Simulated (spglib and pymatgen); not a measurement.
# TeI structure problem

Space group P-1 (No. 2); a = 8.351 Å, b = 8.379 Å, c = 10.131 Å, α = 76.68°, β = 89.99°, γ = 75.76°

```csv
atom,site,symmetry,x,y,z
Te,2i,1,0.1876,0.2562,0.1840
Te,2i,1,0.5173,0.0014,0.8006
Te,2i,1,0.3147,0.7404,0.2854
Te,2i,1,0.0091,0.9968,0.1954
I,2i,1,0.1799,0.2931,0.4485
I,2i,1,0.6802,0.2880,0.4372
I,2i,1,0.1662,0.2870,0.8198
I,2i,1,0.6892,0.2863,0.0757
```

**Question.** List the spots of the zero-order Laue zone for the beam along [100].

**Answer.** one of each Friedel pair, out to 0.36 1/Å (kinematic intensities, thin crystal, no double diffraction; above 0.5 % of the strongest):

| hkl | g (1/Å) | d (Å) | I (%) |
|---|---|---|---|
| 001 | 0.102 | 9.840 | 0.7 |
| 010 | 0.127 | 7.889 | 7.3 |
| 011 | 0.142 | 7.023 | 3.4 |
| 0 1 -1 | 0.180 | 5.545 | 6.8 |
| 002 | 0.203 | 4.920 | 19 |
| 012 | 0.212 | 4.707 | 20 |
| 021 | 0.250 | 4.005 | 6.4 |
| 020 | 0.254 | 3.944 | 71 |
| 0 1 -2 | 0.264 | 3.790 | 20 |
| 022 | 0.285 | 3.512 | 15 |
| 0 2 -1 | 0.295 | 3.393 | 2.9 |
| 013 | 0.301 | 3.322 | 100 |
| 003 | 0.305 | 3.280 | 65 |
| 023 | 0.347 | 2.881 | 11 |
| 0 1 -3 | 0.357 | 2.802 | 18 |
| 0 2 -2 | 0.361 | 2.773 | 2.3 |

The structure is the DFT-relaxed one (GGA, GGA+U or r2SCAN) of Materials Project entry mp-23273. (spglib and pymatgen; tolerance 0.01 Å.)
